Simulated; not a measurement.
Job for the program: R-wB97X-V/def2-TZVPPD on CH3NO (SMILES NC=O) with ghost functions, monomers drawn apart or pushed together. Files ending in .json are basis or fitting sets from the Basis Set Exchange.

Input for the program:
```yaml
crystal:
  periodic: [false, false, false]
  atoms:
    - {symbol: N, position_ang: [-0.11312337, -1.11992184, 4.10085069]}
    - {symbol: C, position_ang: [0.45805452, 0.07985563, 4.34690105]}
    - {symbol: O, position_ang: [0.69033060, 0.92479061, 3.50739282]}
    - {symbol: H, position_ang: [-0.37503037, -1.35343655, 3.15243380]}
    - {symbol: H, position_ang: [-0.27823164, -1.77675371, 4.84241395]}
    - {symbol: H, position_ang: [0.70192094, 0.22740125, 5.41475311]}
basis:
  gaussian:
    orbitals: def2-TZVPPD.json
    ghost_atoms:
      - {symbol: P, position_ang: [-0.46283783, -0.26473773, -0.37226288]}
      - {symbol: H, position_ang: [0.86824069, 0.18492822, -0.52117935]}
      - {symbol: H, position_ang: [-0.71969000, -0.34559994, -1.76635314]}
      - {symbol: H, position_ang: [-1.00911237, 1.02969466, -0.22386167]}
hamiltonian:
  xc: {name: wB97X-V}
scf: {lower_state_search: off}
```

The log:

```
Functional definition: wB97X-V
[...]
these checks for a lower state are left out or cut short: stability, starts, cluster_reference, orbital_swaps, neighbouring_geometries, increment
integrals: 0.22 GiB planned
1181 factors; their error is unknown
integrals: 0.26 GiB planned
354 factors; integrals over basis functions are off by at most 3.4e-5 eV
mean field: 1.70 GiB planned
mean field evaluation 1: about -4618.9599 eV, gradient 5.2e1 eV
mean field evaluation 2: about -4618.1398 eV, gradient 5.9e1 eV
mean field evaluation 4: about -4623.5564 eV, gradient 2.5e0 eV
mean field evaluation 8: about -4623.5735 eV, gradient 4.4e-2 eV
mean field evaluation 16: about -4623.5772 eV, gradient 1.3e-5 eV
mean field -4623.57720123 eV, -169.9133281718 hartree, gradient 6.2e-6 eV, S^2 0.000000; 0 other end points of the search recorded, 0 dependent functions left out
reference -4623.57719908 eV, -169.9133280930 hartree; 12, 12 occupied and 252, 252 virtual orbitals, 1181 factors
Total energy: -4623.57719908 eV, -169.9133280930 hartree
Checks for a lower state left out: stability, starts, cluster_reference, orbital_swaps, neighbouring_geometries, increment
```

The calculation finished and met its thresholds.

Cost: around 6 core-seconds (rough).
